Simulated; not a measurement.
**Preparing LiBiB2O6 (R-3) as a host crystal**

Before any defect goes in: LiBiB2O6 (R-3) at rest, and how it screens a charge.

Method: plane-wave PAW DFT, PBEsol; relaxation of the host's cell and atoms; PAW set soft_1, in the first sound run; inputs show where later runs differ.

### Step 1. Set-up

It takes space group R-3 (No. 148, trigonal). Conventional cell: a = 4.879 Å, b = 4.879 Å, c = 15.675 Å, α = 90.00°, β = 90.00°, γ = 120.00°. Li has 6 O at 2.22 Å nearest. Nearest to B lie 3 O at 1.38 Å. Nearest to Bi lie 6 O at 2.17 Å. Nearest to O lie 1 B at 1.38 Å and 1 Bi at 2.17 Å and 1 Li at 2.22 Å. Farther neighbours and most contacts between anions are not listed.

### Step 2. Host cell relaxation

Lattice and positions are set free, within the symmetry that the program keeps.

cell/input.yaml reads:

```yaml
crystal:
  lattice:
    - [2.4392506, 1.408302, 5.2249683]
    - [-2.4392506, 1.408302, 5.2249683]
    - [0.0, -2.816604, 5.2249683]
  atoms:
    - { symbol: Li, position: [0.5, 0.5, 0.5] }
    - { symbol: B, position: [0.254532, 0.254532, 0.254532] }
    - { symbol: B, position: [0.745468, 0.745468, 0.745468] }
    - { symbol: Bi, position: [1.0, 0.0, 0.0] }
    - { symbol: O, position: [0.031291, 0.463879, 0.746058] }
    - { symbol: O, position: [0.536121, 0.253942, 0.968709] }
    - { symbol: O, position: [0.253942, 0.968709, 0.536121] }
    - { symbol: O, position: [0.746058, 0.031291, 0.463879] }
    - { symbol: O, position: [0.463879, 0.746058, 0.031291] }
    - { symbol: O, position: [0.968709, 0.536121, 0.253942] }
basis:
  ecutwfc: 420
  xc_grid: 2
hamiltonian:
  xc: pbesol
  pseudopotentials: { kind: paw, paw: { folder: soft_1 }, xc_functional: pbe }
kpoints:
  mp_grid: { grid: [7, 7, 7] }
scf:
  occupations: { method: fixed }
  max_iter: 100
relax:
  f_tol: 0.005
  max_steps: 60
  cell: {}
output:
  forces: true
  stress: true
checkpoint:
  write: "../cell.run"
  compress: false
  write_wavefunctions: false
  write_every: 100000
```

Command:

```console
dft run input.yaml --threads 4 --pin off --max-ram 7536MiB --backend cpu --events-out ev --progress --plain --runs-dir out
```

Numbers of over 12 decimals in the logs are rounded to 6 here.

The program printed:

```text
[... repeated set-up lines and file paths are left out, and long positions are rounded to six places ...]
Engine: dft, aarch64-unknown-linux-gnu
Pseudopotentials: kind: paw
Pseudopotential: Li, paw, valence charge 3, recommended cutoff 420 eV (normal), soft_1/Li.paw
Pseudopotential: B, paw, valence charge 3, recommended cutoff 420 eV (normal), soft_1/B.paw
Pseudopotential: Bi, paw, valence charge 15, recommended cutoff 420 eV (normal), soft_1/Bi.paw
Pseudopotential: O, paw, valence charge 6, recommended cutoff 420 eV (normal), soft_1/O.paw
Functional definition: PBEsol
  exchange = pbesol_x
  correlation = pbesol_c
Crystal: 10 atoms, lattice volume = 107.693 Å³
Basis set: ecut = 420 eV, 2093 PW (Γ), exchange–correlation on 80×80×80 points (8 copies of the dense FFT grid, shifted against one another)
Bands: 40, of which v1, the nominal top of the filled ones, is band 30 counted from 1 (29 counted from 0)
Symmetry: 6 space group operations
Space group: R-3 (ITA 148), of the structure as read, at distance tolerance 4.8e-5 Å
k-points: 60 of 343
Non-local potential: Li, projectors of the file, l = 0: 3, l = 1: 2, l = 2: 1
Non-local potential: B, projectors of the file, l = 0: 2, l = 1: 2, l = 2: 1
Non-local potential: Bi, projectors of the file, l = 0: 2, l = 1: 2, l = 2: 2, l = 3: 1
Non-local potential: O, projectors of the file, l = 0: 2, l = 1: 2, l = 2: 1
PAW form: soft (Blöchl's): semilocal exchange-correlation on the pseudo side does not see the compensation charge
PAW frozen core: B, regenerated for the run's functional, and the local potential with it (the file was generated under x = pbe(κ = 0.804, μ = 0.219515), c = pbe(β = 0.066725))
PAW frozen core: Bi, regenerated for the run's functional, and the local potential with it (the file was generated under x = pbe(κ = 0.804, μ = 0.219515), c = pbe(β = 0.066725))
PAW frozen core: O, regenerated for the run's functional, and the local potential with it (the file was generated under x = pbe(κ = 0.804, μ = 0.219515), c = pbe(β = 0.066725))
PAW one-centre angular grid: Li, 110 points (default); XC on 64 Gauss nodes
PAW one-centre angular grid: B, 110 points (default); XC on 64 Gauss nodes
PAW one-centre angular grid: Bi, 590 points (default); XC on 64 Gauss nodes
PAW one-centre angular grid: O, 110 points (default); XC on 64 Gauss nodes
Initial density: superposition of atomic densities (chi_scale 0.1, normalization cell, long waves kept (reshape's long-wave potential 0.08 eV rms))
Initial wavefunctions: pseudopotential atomic-orbital guess
Functional: x = pbesol(κ = 0.804, μ = 0.123457), c = pbesol(β = 0.046)
SCF iter   1: F=—  HF=-16122.628997 eV  |F-HF|=—  |Δ(HF+E_count)|=         —  Δρ=8.22e-2  dr2=5.69e0  ethr=3.10e-3  ⟨swp⟩=5.0  Hψ=9380  notcnv=0  defer=447
preconditioner: auto → Resta (q_TF=auto, 2.475 Å⁻¹)  ε∞=3.2  [insulator: Δε(μ)=1.617 eV  Ē_g=18.238 eV  n_scr=22 (ndim 8)  ℏωp=27.3 eV  f_vac=0.000  ε∞_Penn≈3.2]
SCF iter   2: F=—  HF=-16121.340065 eV  |F-HF|=—  |Δ(HF+E_count)|=    1.29e0  Δρ=3.83e-2  dr2=9.17e-1  ethr=3.10e-3  ⟨swp⟩=2.7  Hψ=4553  notcnv=0  defer=394
SCF iter   3: F=—  HF=-16121.168225 eV  |F-HF|=—  |Δ(HF+E_count)|=   1.72e-1  Δρ=1.32e-2  dr2=1.83e-1  ethr=1.53e-3  ⟨swp⟩=2.1  Hψ=3939  notcnv=0  defer=287
automatic band count: iteration 3 solves 37 bands in place of 40: the levels show a gap, and the empty bands left out lie too high to hold charge; the band table lists the bands solved (type scf.n_extra_bands for more)
SCF iter   4: F=—  HF=-16121.144178 eV  |F-HF|=—  |Δ(HF+E_count)|=   2.40e-2  Δρ=2.67e-3  dr2=8.06e-3  ethr=3.05e-4  ⟨swp⟩=3.1  Hψ=4037  notcnv=0  defer=300
SCF iter   5: F=—  HF=-16121.147060 eV  |F-HF|=—  |Δ(HF+E_count)|=   2.88e-3  Δρ=5.89e-4  dr2=4.07e-4  ethr=1.34e-5  ⟨swp⟩=2.7  Hψ=4132  notcnv=0  defer=300
SCF iter   6: F=—  HF=-16121.147336 eV  |F-HF|=—  |Δ(HF+E_count)|=   2.76e-4  Δρ=1.53e-4  dr2=2.77e-5  ethr=6.78e-7  ⟨swp⟩=2.0  Hψ=4088  notcnv=0  defer=300
SCF iter   7: F=—  HF=-16121.147361 eV  |F-HF|=—  |Δ(HF+E_count)|=   2.54e-5  Δρ=2.81e-5  dr2=8.50e-7  ethr=4.62e-8  ⟨swp⟩=2.0  Hψ=3939  notcnv=0  defer=263
SCF iter   8: F=-16121.147362 eV  HF=-16121.147362 eV  |F-HF|=1.81e-8  |Δ(HF+E_count)|=   8.63e-7  Δρ=5.94e-6  dr2=2.69e-8  ethr=1.67e-10  ⟨swp⟩=5.0  Hψ=8426  notcnv=0
SCF 1 converged in 8 iterations: F = -16121.147362 eV  dr2 = 2.69e-8
  greatest PAW one-centre occupation: 0.999 electrons in one spin orbital (limit 2), on the Li atom at site 0 (counted from 0), in its partial waves of l = 0
relax step   1: F+E_penalty+E_count = -16121.14736230 eV  Δ(F+E_penalty+E_count) = +0.000e0 eV  max|allowed force component| = 2.074e-1 eV/Å  Δτ_max = 0.0000 Å  P = -4.761 GPa  Ω = 107.693 Å³  (8 SCF iters, dr2 threshold 1.00e-7 eV, accepted)
[... the SCF cycles and remarks between the steps are left out from here to the last step ...]
relax step   2: F+E_penalty+E_count = -16121.22405129 eV  Δ(F+E_penalty+E_count) = -7.669e-2 eV  max|allowed force component| = 1.819e-1 eV/Å  Δτ_max = 0.0296 Å  P = -0.361 GPa  Ω = 103.689 Å³  energy of the carried Pulay correction = +1.119e-2 eV  (6 SCF iters, dr2 threshold 1.00e-6 eV, accepted)
relax step   3: F+E_penalty+E_count = -16121.23127638 eV  Δ(F+E_penalty+E_count) = -7.225e-3 eV  max|allowed force component| = 2.705e-1 eV/Å  Δτ_max = 0.0546 Å  P = +0.111 GPa  Ω = 102.403 Å³  energy of the carried Pulay correction = +1.487e-2 eV  (6 SCF iters, dr2 threshold 1.00e-6 eV, accepted)
relax step   4: F+E_penalty+E_count = -16121.23558450 eV  Δ(F+E_penalty+E_count) = -4.308e-3 eV  max|allowed force component| = 3.837e-2 eV/Å  Δτ_max = 0.0223 Å  P = -0.124 GPa  Ω = 102.799 Å³  energy of the carried Pulay correction = +1.373e-2 eV  (5 SCF iters, dr2 threshold 1.00e-6 eV, accepted)
relax step   5: F+E_penalty+E_count = -16121.23590175 eV  Δ(F+E_penalty+E_count) = -3.172e-4 eV  max|allowed force component| = 2.604e-2 eV/Å  Δτ_max = 0.0044 Å  P = -0.091 GPa  Ω = 102.832 Å³  energy of the carried Pulay correction = +1.364e-2 eV  (5 SCF iters, dr2 threshold 9.20e-8 eV, accepted)
relax step   6: F+E_penalty+E_count = -16121.23562481 eV  Δ(F+E_penalty+E_count) = +2.769e-4 eV  max|allowed force component| = 5.445e-2 eV/Å  Δτ_max = 0.0021 Å  P = +0.177 GPa  Ω = 102.860 Å³  energy of the carried Pulay correction = +1.356e-2 eV  (5 SCF iters, dr2 threshold 5.15e-8 eV, rejected (line search))
relax step   7: F+E_penalty+E_count = -16121.23613626 eV  Δ(F+E_penalty+E_count) = -2.345e-4 eV  max|allowed force component| = 3.678e-4 eV/Å  Δτ_max = 0.0011 Å  P = -0.004 GPa  Ω = 102.772 Å³  energy of the carried Pulay correction = +1.381e-2 eV  (7 SCF iters, accepted)
relax step   8: F+E_penalty+E_count = -16121.23614850 eV  Δ(F+E_penalty+E_count) = -1.224e-5 eV  max|allowed force component| = 6.161e-5 eV/Å  Δτ_max = 0.0000 Å  P = +0.001 GPa  Ω = 102.768 Å³  energy of the carried Pulay correction = +1.382e-2 eV  (5 SCF iters, accepted)
relax step   9: F+E_penalty+E_count = -16121.22563292 eV  Δ(F+E_penalty+E_count) = +1.052e-2 eV  max|allowed force component| = 6.497e-4 eV/Å  Δτ_max = 0.0000 Å  P = -0.208 GPa  Ω = 102.768 Å³  stress off target by 2.10e-1 GPa  SCF on the basis re-selected at this cell (its energy is not comparable with the rows above)  (5 SCF iters)
relax step  10: F+E_penalty+E_count = -16121.22662145 eV  Δ(F+E_penalty+E_count) = -9.885e-4 eV  max|allowed force component| = 4.540e-3 eV/Å  Δτ_max = 0.0017 Å  P = -0.001 GPa  Ω = 102.493 Å³  energy of the carried Pulay correction = +7.972e-4 eV  (5 SCF iters, dr2 threshold 1.10e-7 eV, accepted)
iter 1 solved again at ethr=5.42e-8 eV; its pass at ethr=3.10e-3 eV (dr2=3.25e-5 eV) is discarded
SCF iter   1: F=—  HF=-16121.225743 eV  |F-HF|=—  |Δ(HF+E_count)|=         —  Δρ=2.21e-5  dr2=7.92e-8  ethr=5.42e-8  ⟨swp⟩=4.0  Hψ=15910  notcnv=0  defer=480
SCF iter   2: F=—  HF=-16121.225737 eV  |F-HF|=—  |Δ(HF+E_count)|=   5.71e-6  Δρ=1.08e-5  dr2=2.24e-8  ethr=1.32e-10  ⟨swp⟩=2.0  Hψ=3617  notcnv=0  defer=468
SCF iter   3: F=—  HF=-16121.225737 eV  |F-HF|=—  |Δ(HF+E_count)|=   3.49e-8  Δρ=2.64e-6  dr2=2.79e-9  ethr=3.73e-11  ⟨swp⟩=2.2  Hψ=3243  notcnv=0  defer=467
SCF iter   4: F=—  HF=-16121.225737 eV  |F-HF|=—  |Δ(HF+E_count)|=   1.61e-9  Δρ=4.40e-7  dr2=2.53e-10  ethr=4.66e-12  ⟨swp⟩=2.0  Hψ=3546  notcnv=0  defer=467
SCF iter   5: F=-16121.225737 eV  HF=-16121.225737 eV  |F-HF|=0.00e0  |Δ(HF+E_count)|=  1.31e-10  Δρ=1.38e-7  dr2=1.58e-11  ethr=1.00e-12  ⟨swp⟩=4.0  Hψ=7788  notcnv=0
SCF 11 converged in 5 iterations: F = -16121.225737 eV  dr2 = 1.58e-11
relax step  11: F+E_penalty+E_count = -16121.22573729 eV  Δ(F+E_penalty+E_count) = +8.842e-4 eV  max|allowed force component| = 4.500e-3 eV/Å  Δτ_max = 0.0000 Å  P = -0.010 GPa  Ω = 102.493 Å³  stress off target by 2.79e-2 GPa  SCF on the basis re-selected at this cell (its energy is not comparable with the rows above)  (5 SCF iters)
basis re-selected at this cell: Δ(F+E_penalty+E_count) = +8.842e-4 eV, ΔP = -0.009 GPa vs the last step (what re-selecting the basis moved, of the pressure what is left beyond the Pulay correction that the steps carried, after the strain that the cell walked [...]
SCF converged after 5 iterations
Free energy (F): -16121.225737 eV
Harris-Foulkes:  -16121.225737 eV  (|F-HF|=0.00e0)
Internal energy: -16121.225737 eV  (E = F + TS)
E sigma→0 (E₀):  -16121.225737 eV
Fermi energy:    5.625088 eV
--- Per-component energies (eV) ---
  E_band       = -288.823850
  E_kinetic    = 1380.679140
  E_local      = -3726.172041  (includes V_loc(G=0)·N_el)
  E_nonlocal   = 729.699687
  E_hartree    = 1334.262342
  E_xc         = -642.796883
  E_vxc        = -756.616174  (∫ρ·V_xc dr)
  E_paw        = -11630.882835  (= ΣΔE_a)
  E_vpaw       = -584.944410  (= ΣTr[D̂ρ^β])
  E_aug_tail   = 0.005232  (compensation charges beyond the density's cutoff)
  E_ewald      = -3566.351323
  E_core_change = 0.330944  (= ΣΔE_core)
  E_smearing   = -0.000000  (= −TS)
  E_closure    = -0.000000  (closes the sum)
  Σ components = -16121.225737   (vs F -16121.225737, Δ=0.00e0)
--- Forces (eV/Å), atoms counted from 1 ---
  atom   1  Li    -0.00000000     0.00000000     0.00000000
  atom   2  B      0.00000000     0.00000000     0.00096424
  atom   3  B     -0.00000000    -0.00000000    -0.00096424
  atom   4  Bi     0.00000000     0.00000000     0.00000000
  atom   5  O      0.00450035     0.00119708     0.00086009
  atom   6  O      0.00121348     0.00449595    -0.00086009
  atom   7  O      0.00328687    -0.00329888    -0.00086009
  atom   8  O     -0.00328687     0.00329888     0.00086009
  atom   9  O     -0.00121348    -0.00449595     0.00086009
  atom  10  O     -0.00450035    -0.00119708    -0.00086009
  max |Σ_I F_I| component: 1.30e-18 eV/Å
--- Stress (GPa, compression-positive) ---
       -0.001273       0.000001      -0.000000
       -0.000001      -0.001273       0.000000
       -0.000000      -0.000000      -0.027932
  P = ⅓ Tr σ = -0.0102 GPa (-0.102 kbar)
--- Relaxed structure (9 steps of the walk, 8 accepted, 2 SCFs on fresh bases) ---
  F+E_penalty+E_count = -16121.22573729 eV   max|allowed force component| = 4.500e-3 eV/Å   (the final SCF, on the basis selected at the relaxed cell)
  cell:  # Å, volume = 102.4934 Å³
    - [2.404771, 1.388395, 5.116325]
    - [-2.404771, 1.388395, 5.116325]
    - [-1.5494291916238221e-18, -2.776790, 5.116325]
  atoms:
    - { symbol: Li, position: [0.5, 0.5, 0.5] }
    - { symbol: B, position: [0.254235, 0.254235, 0.254235] }
    - { symbol: B, position: [0.745765, 0.745765, 0.745765] }
    - { symbol: Bi, position: [1.0, -5.551115123125783e-17, 0.0] }
    - { symbol: O, position: [0.034617, 0.461281, 0.745507] }
    - { symbol: O, position: [0.538719, 0.254493, 0.965383] }
    - { symbol: O, position: [0.254493, 0.965383, 0.538719] }
    - { symbol: O, position: [0.745507, 0.034617, 0.461281] }
    - { symbol: O, position: [0.461281, 0.745507, 0.034617] }
    - { symbol: O, position: [0.965383, 0.538719, 0.254493] }
```

Elapsed: 36 s, on 4 threads of Arm Neoverse V1, shared host; peak memory 0.58 GiB.

Step by step:

| step | energy less that of the first step (eV) | largest force component (eV/Å) | pressure (GPa) | volume (Å³) |
| --- | --- | --- | --- | --- |
| 1 | 0.0000 | 0.2074 | -4.76 | 107.69 |
| 2 | -0.0767 | 0.1820 | -0.36 | 103.69 |
| 3 | -0.0839 | 0.2705 | 0.11 | 102.40 |
| 4 | -0.0882 | 0.0384 | -0.12 | 102.80 |
| 5 | -0.0885 | 0.0260 | -0.09 | 102.83 |
| 6 | -0.0883 | 0.0545 | 0.18 | 102.86 |
| 7 | -0.0888 | 0.0004 | 0.00 | 102.77 |
| 8 | -0.0888 | 0.0001 | 0.00 | 102.77 |
| 9 | -0.0783 | 0.0006 | -0.21 | 102.77 |
| 10 | -0.0793 | 0.0045 | 0.00 | 102.49 |
| 11* | -0.0784 | 0.0045 | -0.01 | 102.49 |

Relaxation steps marked * repeat the geometry before them on a plane-wave basis chosen anew for their cell, so energy and pressure can jump there. The log counts 2 steps on a newly chosen plane-wave basis, not all of them marked here; energy and pressure can jump at such steps. Relaxation step 6 was tried and not accepted.

Forces are held to the 6 operations that the run works with; a distortion that breaks them can't arise in this run.

| conventional cell, symmetrised | before | after | change |
| --- | --- | --- | --- |
| a (Å) | 4.879 | 4.810 | -1.4 % |
| b (Å) | 4.879 | 4.810 | -1.4 % |
| c (Å) | 15.675 | 15.349 | -2.1 % |
| volume (Å³/atom) | 10.77 | 10.25 | -4.8 % |

The atoms that moved most (Å, as changes of fractional coordinates times the final cell):

| atom | dx | dy | dz | length |
| --- | --- | --- | --- | --- |
| O9 | -0.005 | -0.014 | 0.001 | 0.014 |
| O5 | 0.014 | 0.003 | 0.001 | 0.014 |
| O8 | -0.009 | 0.011 | 0.001 | 0.014 |
| O6 | 0.005 | 0.014 | -0.001 | 0.014 |
| O10 | -0.014 | -0.003 | -0.001 | 0.014 |
| O7 | 0.009 | -0.011 | -0.001 | 0.014 |

This step gave:

```
pressure : -0.01016 GPa
```

The relaxation ends with a largest force component of 0.0045 eV/Å and a pressure of -0.01 GPa.

[end of part 1 of 4]

[Logs are printed without paths, hosts, clocks, repeated set-up lines and the standing remarks that a program may print on its own settings, such as how far it seeks lower states.]

[Hosts, paths, dates, database ids (printed as entryN), source tags and the programs' standing remarks are cut or masked in the printed files.]

[Runs of the host that timed out are not shown.]

[For some hosts the program warned that the k-mesh of the response run may be too coarse for force constants and the static dielectric constant; such warnings are not always shown.]
